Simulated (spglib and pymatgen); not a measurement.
Space group Cmcm (No. 63); a = 7.114 Å, b = 10.873 Å, c = 4.840 Å, α = β = γ = 90.00°

| atom | site | symmetry | x | y | z |
|---|---|---|---|---|---|
| Tb | 4c | m2m | 0.0000 | 0.3641 | 0.2500 |
| Cd | 8g | ..m | 0.2143 | 0.0943 | 0.2500 |
| Cd | 4c | m2m | 0.0000 | 0.1746 | 0.7500 |

List all atoms of the conventional cell.

16 atoms, in fractional coordinates:

```csv
atom,x,y,z
Tb,0.0000,0.3641,0.2500
Tb,0.0000,0.6359,0.7500
Tb,0.5000,0.1359,0.7500
Tb,0.5000,0.8641,0.2500
Cd,0.2143,0.0943,0.2500
Cd,0.2143,0.9057,0.7500
Cd,0.2857,0.4057,0.7500
Cd,0.2857,0.5943,0.2500
Cd,0.7143,0.4057,0.7500
Cd,0.7143,0.5943,0.2500
Cd,0.7857,0.0943,0.2500
Cd,0.7857,0.9057,0.7500
Cd,0.0000,0.1746,0.7500
Cd,0.0000,0.8254,0.2500
Cd,0.5000,0.3254,0.2500
Cd,0.5000,0.6746,0.7500
```

The structure is the DFT-relaxed one (GGA, GGA+U or r2SCAN) of Materials Project entry mp-570403. (spglib and pymatgen; tolerance 0.01 Å.)
